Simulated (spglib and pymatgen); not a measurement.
# Ba$_{2}$ZrS$_{4}$ in I4/mmm

Space group I4/mmm (No. 139); a = 4.989 Å, b = 4.989 Å, c = 15.881 Å, α = 90.00°, β = 90.00°, γ = 90.00°

```tsv
atom	site	symmetry	x	y	z
Ba	4e	4mm	0.0000	0.0000	0.3582
Zr	2a	4/mmm	0.0000	0.0000	0.0000
S	4c	mmm.	0.0000	0.5000	0.0000
S	4e	4mm	0.0000	0.0000	0.1627
```

All S atoms are moved by 0.15 Å along [111], the rest is kept.

**Question.** What space group results, and how do the sites split?

**Answer.** Monoclinic, point group m (order 2, from 16), Pearson symbol mS14. (No energy is implied.) Sites in one of the equivalent settings:

Space group Cm (No. 8); a = b = 7.0558 Å, c = 8.6888 Å, α = γ = 90.00°, β = 113.96°

```
atom  site  symmetry       x       y       z
----  ----  --------  ------  ------  ------
Ba      2a         m  0.1418  0.5000  0.2837
Ba      2a         m  0.3582  0.0000  0.7163
Zr      2a         m  0.0000  0.0000  0.0000
S       4b         1  0.2500  0.2500  0.0173
S       2a         m  0.3373  0.5000  0.6919
S       2a         m  0.1627  0.0000  0.3426
```

Coordinates from mp-3813 of the Materials Project (computed, not measured). Analysis: spglib and pymatgen, 0.01 Å.
